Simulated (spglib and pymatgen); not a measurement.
## Na₂Si₂O₅: a form to analyse

```cif
data_Na8O20Si8
_chemical_formula_sum 'Na8 Si8 O20'
_space_group_name_H-M_alt 'Pbcn'
_space_group_IT_number 60
_space_group_name_Hall '-P 2n 2ab'
_cell_length_a 6.38775
_cell_length_b 4.87434
_cell_length_c 15.42712
_cell_angle_alpha 90.000
_cell_angle_beta 90.000
_cell_angle_gamma 90.000
loop_
_atom_site_label
_atom_site_type_symbol
_atom_site_symmetry_multiplicity
_atom_site_Wyckoff_symbol
_atom_site_fract_x
_atom_site_fract_y
_atom_site_fract_z
_atom_site_occupancy
Na1 Na 8 d 0.59762 0.26035 0.05905 1
Si1 Si 8 d 0.10376 0.29628 0.15620 1
O1 O 8 d 0.04980 0.23748 0.42257 1
O2 O 8 d 0.32309 0.12019 0.15118 1
O3 O 4 c 0.00000 0.23722 0.25000 1
```

Question: List the strongest reflections for neutron radiation (λ = 1.5401 Å).

Answer: Simulated powder pattern, neutron, λ = 1.5401 Å (kinematic, ideal powder, no thermal factors, coherent scattering alone; the 30 strongest lines at most, above 1 %, up to 2θ = 90°):

```
2θ (°)  d (Å)  I/Imax (%)             hkl
------  -----  ----------  --------------
18.01   4.920          52           (102)
23.03   3.857          35           (004)
23.65   3.758         100           (111)
26.97   3.302          94           (104)
27.90   3.194          24           (200)
35.52   2.524          32           (212)
36.84   2.437          82           (020)
37.67   2.385          23           (106)
45.22   2.003          50           (206)
46.25   1.961          23           (124)
46.84   1.938          44           (220)
46.88   1.936          42           (311)
47.40   1.916          20           (117)
48.80   1.864          41           (304)
49.31   1.846          29           (108)
51.61   1.769          23           (026)
58.89   1.567          37           (131)
59.69   1.547          31           (226)
59.89   1.543          35  (0 0 10)+(132)
62.68   1.481          58           (324)
65.51   1.423          24           (232)
71.45   1.319          20        (1 1 11)
75.32   1.260          22  (502)+(1 0 12)
76.06   1.250          33           (417)
80.53   1.191          52           (335)
84.33   1.147          69           (515)
85.09   1.139          27        (3 1 11)
85.12   1.139          30           (240)
85.48   1.135          19        (1 1 13)
88.74   1.101          35           (046)
```

Structure: Materials Project mp-16970, relaxed with DFT. By spglib and pymatgen, symprec 0.01 Å.
